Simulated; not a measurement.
**A self-consistent single point of the (001) slab of ZrSi2 (parent structure as set up here; 6 atoms in the cell) with the unnamed code**

Level of theory: PBEsol, default PAW files made with PBE (plane waves; the unnamed code).

Input as run:

Input for the unnamed code:
```yaml
crystal:
  lattice:
    - [3.408454, 0.000000, 0.000000]
    - [0.000000, 3.408454, 0.000000]
    - [0.000000, 0.000000, 20.968400]
  atoms:
    - { symbol: Zr, position: [0.000000, 0.000000, 0.666164] }
    - { symbol: Zr, position: [0.500000, 0.500000, 0.467236] }
    - { symbol: Si, position: [0.000000, 0.000000, 0.401709] }
    - { symbol: Si, position: [0.500000, 0.500000, 0.333836] }
    - { symbol: Si, position: [0.500000, 0.500000, 0.600637] }
    - { symbol: Si, position: [0.000000, 0.000000, 0.532764] }
basis:
  ecutwfc: 420.0
kpoints:
  mp_grid: { grid: [7, 7, 1] }
hamiltonian:
  xc: pbesol
  pseudopotentials: { kind: paw }
scf:
  occupations: { method: cold, width: 0.05 }
output:
  forces: true
  eigenvalues: true
  stress: true
```

The program printed (abridged):

```
WARN dft: RAYON_NUM_THREADS=1 ignored (pool sized by the plan → 1); use --threads N
Pseudopotentials: kind: paw
Pseudopotential: Zr, paw, valence charge 12
Pseudopotential: Si, paw, valence charge 4
Crystal: 6 atoms, lattice volume = 243.602 Å³
Basis set: ecut = 420 eV, 4771 PW (Γ), exchange–correlation on 48×48×288 points (8 copies of the dense FFT grid, shifted against one another)
Bands: 26, of which v1, the nominal top of the filled ones, is band 20 counted from 1 (19 counted from 0)
Symmetry: 8 space group operations
Space group: P4mm (ITA 99), of the structure as read, at distance tolerance 6.2e-5 Å
k-points: 10 of 49
PAW frozen core: Zr, regenerated for the run's functional, and the local potential with it
PAW frozen core: Si, regenerated for the run's functional, and the local potential with it
Initial density: superposition of atomic densities (neutral atoms: chi_scale 0, normalization atom), corrected by the library's trained network
Initial wavefunctions: pseudopotential atomic-orbital guess
Eigensolver: davidson
Functional: x = pbesol(κ = 0.804, μ = 0.12345679012345678), c = pbesol(β = 0.046)
SCF iter   1: F=—  HF=-10742.396085 eV  |F-HF|=—  |Δ(HF+E_count)|=         —  Δρ=5.33e-3  dr2=9.80e-1  ethr=1.77e-3  ⟨swp⟩=8.9  Hψ=1502  notcnv=0
all-band conjugate gradients solve this SCF's bands
preconditioner: auto → LDOS
SCF iter   2: F=—  HF=-10742.378035 eV  |F-HF|=—  |Δ(HF+E_count)|=   1.80e-2  S|Δr|=    0.00e0  Δρ=2.10e-3  dr2=1.28e-1  ethr=1.77e-3  ⟨swp⟩=1.2  Hψ=342  notcnv=0
SCF iter   3: F=—  HF=-10742.376495 eV  |F-HF|=—  |Δ(HF+E_count)|=   1.54e-3  S|Δr|=    0.00e0  Δρ=1.21e-3  dr2=2.68e-2  ethr=3.19e-4  ⟨swp⟩=2.0  Hψ=278  notcnv=0  defer=9
SCF iter   4: F=—  HF=-10742.375565 eV  |F-HF|=—  |Δ(HF+E_count)|=   9.31e-4  S|Δr|=    0.00e0  Δρ=5.39e-4  dr2=6.05e-3  ethr=6.71e-5  ⟨swp⟩=1.2  Hψ=255  notcnv=0  defer=10
SCF iter   5: F=—  HF=-10742.375526 eV  |F-HF|=—  |Δ(HF+E_count)|=   3.85e-5  S|Δr|=    0.00e0  Δρ=2.30e-4  dr2=5.91e-4  ethr=1.51e-5  ⟨swp⟩=2.0  Hψ=298  notcnv=0  defer=10
SCF iter   6: F=—  HF=-10742.375507 eV  |F-HF|=—  |Δ(HF+E_count)|=   1.95e-5  S|Δr|=    0.00e0  Δρ=1.07e-4  dr2=9.96e-5  ethr=1.48e-6  ⟨swp⟩=2.2  Hψ=335  notcnv=0  defer=10
SCF iter   7: F=—  HF=-10742.375579 eV  |F-HF|=—  |Δ(HF+E_count)|=   7.22e-5  S|Δr|=    0.00e0  Δρ=5.24e-5  dr2=2.46e-5  ethr=2.49e-7  ⟨swp⟩=2.3  Hψ=361  notcnv=0  defer=9
SCF iter   8: F=—  HF=-10742.375579 eV  |F-HF|=—  |Δ(HF+E_count)|=   1.06e-7  S|Δr|=    0.00e0  Δρ=2.56e-5  dr2=4.29e-6  ethr=6.16e-8  ⟨swp⟩=2.3  Hψ=379  notcnv=0  defer=9
SCF iter   9: F=—  HF=-10742.375579 eV  |F-HF|=—  |Δ(HF+E_count)|=   1.26e-7  S|Δr|=    0.00e0  Δρ=1.04e-5  dr2=5.37e-7  ethr=1.07e-8  ⟨swp⟩=2.7  Hψ=394  notcnv=0  defer=9
SCF iter  10: F=—  HF=-10742.375579 eV  |F-HF|=—  |Δ(HF+E_count)|=   1.35e-7  S|Δr|=    0.00e0  Δρ=5.12e-6  dr2=1.67e-7  ethr=2.50e-10  ⟨swp⟩=13.2  Hψ=1350  notcnv=0
SCF iter  11: F=-10742.375579 eV  HF=-10742.375579 eV  |F-HF|=9.62e-9  |Δ(HF+E_count)|=   2.63e-8  S|Δr|=    0.00e0  Δρ=2.32e-6  dr2=3.37e-8  ethr=2.50e-10  ⟨swp⟩=5.2  Hψ=926  notcnv=0
SCF 1 converged in 11 iterations: F = -10742.375579 eV  dr2 = 3.37e-8
SCF converged after 11 iterations
Stability not checked (fill_not_monotonic)
Free energy (F): -10742.375579 eV
Harris-Foulkes:  -10742.375579 eV  (|F-HF|=9.62e-9)
Internal energy: -10742.372209 eV  (E = F + TS)
E sigma→0 (E₀):  -10742.374456 eV
Entropy (-TS):   -0.003370 eV (-0.562 meV/atom)
Fermi energy:    2.539038 eV
--- Per-component energies (eV) ---
  E_band       = -496.954624
  E_kinetic    = 826.245754
  E_local      = -17298.468697  (includes V_loc(G=0)·N_el)
  E_nonlocal   = 265.867980
  E_hartree    = 8224.513151
  E_xc         = -539.777280
  E_vxc        = -568.048314  (∫ρ·V_xc dr)
  E_paw        = -7794.305111  (= ΣΔE_a)
  E_vpaw       = -171.581433  (= ΣTr[D̂ρ^β])
  E_aug_tail   = 0.000076  (compensation charges beyond the density's cutoff)
  E_ewald      = 5573.094235
  E_core_change = 0.457684  (= ΣΔE_core)
  E_smearing   = -0.003370  (= −TS)
  E_closure    = 0.000000  (closes the sum)
  Σ components = -10742.375579   (vs F -10742.375579, Δ=0.00e0)
--- Forces (eV/Å), atoms counted from 1 ---
  atom   1  Zr     0.00000000     0.00000000     0.25308886
  atom   2  Zr     0.00000000     0.00000000    -0.49554861
  atom   3  Si     0.00000000     0.00000000    -0.66687481
  atom   4  Si     0.00000000     0.00000000     0.86740960
  atom   5  Si    -0.00000000     0.00000000    -0.54796660
  atom   6  Si    -0.00000000     0.00000000     0.58988482
  max |Σ_I F_I| component: 6.75e-6 eV/Å
--- Stress (GPa, compression-positive) ---
       -2.942390       0.000000       0.000000
        0.000000      -2.942390       0.000000
        0.000000       0.000000      -0.779148
  P = ⅓ Tr σ = -2.2213 GPa (-22.213 kbar)
  The stress holds the Pulay correction. Without it, at fixed plane waves, as pw.x and ABINIT print it: P = -2.2340 GPa
--- Band table (eV; the first three rows and the last of 10) ---
  k-point 0: bands = ["-46.2637", "-45.1680", "-24.4653", "-24.1519", "-24.1519", "-23.4330", "-23.1918", "-23.1918", "-8.5287", "-7.5904", "-4.8614", "-2.5991", "-0.4875", "1.2959", "1.5990", "1.7428", "1.7428", "2.1346", "2.2516", "2.5318", [...]
  k-point 1: bands = ["-46.2594", "-45.1632", "-24.4584", "-24.2117", "-24.1464", "-23.4232", "-23.2639", "-23.1846", "-8.2547", "-7.3720", "-4.6187", "-2.4977", "-0.4622", "0.2019", "0.6374", "1.7881", "1.9084", "1.9126", "2.4589", "2.5372", [...]
  k-point 2: bands = ["-46.2498", "-45.1522", "-24.4428", "-24.3437", "-24.1341", "-23.4220", "-23.4009", "-23.1685", "-7.4674", "-6.7300", "-4.1470", "-2.9176", "-1.6138", "-0.6037", "0.3213", "1.3347", "2.1318", "2.1449", "2.3237", "2.5013", [...]
  k-point 9: bands = ["-46.2209", "-45.1198", "-24.4070", "-24.4040", "-24.3962", "-23.4823", "-23.4790", "-23.3406", "-5.3015", "-4.1181", "-3.6478", "-2.7809", "-2.0160", "-1.4605", "-1.3641", "-0.7913", "0.5107", "0.8363", "1.6405", "1.7880", [...]
```

The run converged in 11 iterations.

The starting cell was generated: these elements placed on a structure prototype, without a prior relaxation; it need not be a known phase or ordering of this composition. The slab is cut from that crystal, and its faces are unrelaxed. Spin polarisation is off, though cut faces can carry moments; the slab shows no gap. The two faces of this cut differ, and no dipole correction was used.
